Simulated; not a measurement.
System: EuO, space group Fm-3m.

It takes space group Fm-3m (No. 225, cubic). Conventional cell: a = 5.144 Å, b = 5.144 Å, c = 5.144 Å, α = 90.00°, β = 90.00°, γ = 90.00°. Nearest to Eu lie 6 O at 2.57 Å. Nearest to O lie 6 Eu at 2.57 Å. Farther neighbours and most contacts between anions are not listed.

```
Eu O
1.0
     0.00000    2.57195    2.57195
     2.57195    0.00000    2.57195
     2.57195    2.57195    0.00000
Eu O
1 1
Direct
  0.00000 0.00000 0.00000
  0.50000 0.50000 0.50000
```

Computed with an electronic-structure code: PBEsol with U = 6 eV on Eu f; plane-wave spin-polarised DFT, collinear, default PAW files, exchange couplings from one run's states. Settings: cutoff 420 eV, 10×10×10 k-mesh, Fermi-Dirac occupations, smearing width 0.1 eV, search for lower states off, 10×10×10 mesh for the sums, bands up to c36, starting moments 6.7 0 μB. The run is spin-polarised. Functional: PBEsol with U = 6 eV on Eu f. Couplings at constrained moments. Couplings of f moments are uncertain: rigid ones can be several times the constrained ones, and both can miss. The cell is a database entry; whether it is the phase that this substance takes at low temperature was not checked, so the results belong to this structure alone. Left out of this account: 1 Monte Carlo run that failed a check (kept pairs that miss the full mean field or do not join the spins in all directions, a cold end out of equilibrium, or a doubtful anisotropy). The program's own search for lower states was off in the run that this rests on.

Give the J_ij at this level of theory.

The strongest coupling is positive, which favours parallel moments, and the two atoms that it joins are parallel in this run. The largest J_ij, 1.52 meV, joins Eu and Eu at 3.64 Å; values above a tenth of it reach out to 5.14 Å.

J_ij by shell of neighbours. Convention: E = -sum over ordered pairs i != j of J_ij e_i.e_j, unit vectors, each pair twice; J > 0 favours parallel moments.

```csv
from,to,distance (Å),count,J_ij (meV)
Eu1,Eu,3.64,12,1.52
Eu1,Eu,5.14,6,0.389
Eu1,Eu,6.30,24,0.0183
Eu1,Eu,7.27,12,0.0153
Eu1,Eu,8.13,24,0.0155
Eu1,Eu,8.91,8,3.6e-4
Eu1,Eu,9.62,48,0.00141
Eu1,Eu,10.29,6,0.00494
Eu1,Eu,10.91,36,9.8e-4
```

Wall times in the study that this comes from, which may hold more runs than are used here (EuO), all on 4 threads of AMD EPYC 7R43 (Zen 3), shared host:

| run | level | atoms | k-mesh | cutoff | runs | wall time |
| --- | --- | --- | --- | --- | --- | --- |
| SCF | PBEsol+U, spin-polarised | 2 | 10×10×10 | 420 eV | 1 | 1.6 s |
| SCF | PBEsol+U, spin-polarised | 4 | 10×5×10 | 420 eV | 1 | 4.1 s |
| SCF | PBEsol+U, spin-polarised | 4 | 10×10×5 | 420 eV | 1 | 4 s |
| SCF, exchange couplings and bands, from a saved state | PBEsol+U, spin-polarised | 2 | 10×10×10 | 420 eV | 10 | 3.4 s to 2.7 min each |
| SCF, exchange couplings and bands, from a saved state | PBEsol, spin-polarised | 2 | 10×10×10 | 420 eV | 1 | 35 s |
| SCF, exchange couplings and bands, from a saved state (altered settings) | PBEsol+U, spin-polarised | 2 | 10×10×10 | 420 eV | 2 | 1.8 to 7.5 s each |
| SCF, exchange couplings and bands, from a saved state | PBEsol+U, spin-polarised | 4 | 10×10×5 | 420 eV | 1 | 17 s |
| SCF, exchange couplings and bands, from a saved state | LDA+U, spin-polarised | 2 | 10×10×10 | 420 eV | 1 | 40 s |
| SCF, exchange couplings and bands, from a saved state (altered settings) | PBEsol+U, spin-polarised | 2 | 10×10×10 | 200 eV | 1 | 3.7 s |

Each time is that of one step. Some steps read the files of earlier runs, which need not all be listed here.

[Logs and program files are shortened in this print: banners, set-up blocks, solver, clock and traceback lines can be left out without a mark of their own.]

[Logs are printed without paths, hosts, clocks, repeated set-up lines and the standing remarks that a program may print on its own settings, such as how far it seeks lower states.]

[Hosts, paths, dates, database ids (printed as entryN), source tags and the programs' standing remarks are cut or masked in the printed files.]

[Where a cell is said to come from a database of computed structures, the database is the Materials Project.]
